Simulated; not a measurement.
Isomers of C2H5B. Isolated molecules, 0 K electronic values unless said otherwise. One relaxed conformer stands for each flexible species; it need not be the lowest. Strings in code marks are SMILES.

Quantity: electronic energy of isomers of C2H5B relative to `BC=C`, in kJ/mol. The restricted reference of `BC=C` is unstable towards unrestricted orbitals.

A: `B1CC1`
B: `C=BC`
C: `[H]/B=C/C`

Q: Rank these by electronic energy of isomers of C2H5B relative to `BC=C` (lowest first), as frozen-core MP2/cc-pVTZ // B3LYP-D3(BJ)/def2-TZVP gives it.

A: B (7.59 kJ/mol), A (46.9 kJ/mol), C (75.1 kJ/mol)
